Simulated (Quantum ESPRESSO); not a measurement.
```
CELL_PARAMETERS angstrom
      0.00000     4.37453     4.37453
      4.37453     0.00000     4.37453
      4.37453     4.37453     0.00000
ATOMIC_POSITIONS crystal
  Rb 0.75000 0.75000 0.75000
  Rb 0.25000 0.25000 0.25000
  Na 0.50000 0.50000 0.50000
  Sc 0.00000 0.00000 0.00000
  F  0.76677 0.23323 0.23323
  F  0.23323 0.76677 0.76677
  F  0.23323 0.76677 0.23323
  F  0.76677 0.23323 0.76677
  F  0.23323 0.23323 0.76677
  F  0.76677 0.76677 0.23323
```
Geometry: a computed entry of the Materials Project; it was not checked against measured cells. It is Rb2NaScF6 in Fm-3m; whether this form has been observed was not checked. Stability against distortions was not tested. The run has no spin polarisation.

A lattice sum over point charges, one formal value an element (Rb +1, Na +1, Sc +3, F -1), with no Sternheimer factor, costs far less than a self-consistent run. Taken along the main axis of each site's self-consistent tensor, it gives:

```csv
site,"V along that axis, point charges (a.u.)"
"F (atoms 5, 6, 7, 8, 9, 10)",0.090
```

Problem. How do the values of PBE PAW (JTH datasets; density from pw.x of a modified build of Quantum ESPRESSO, gradients reconstructed from it by a script) compare?

Solution. 
```json
[
 {"site": "F", "Vzz, PAW (a.u.)": "0.266", "PAW over point charges": "2.9"}
]
```
  Cores are frozen. Against all-electron runs on small test molecules, this scheme's |Vzz| missed by −6 to +4 % (−29 % in KF) on F.
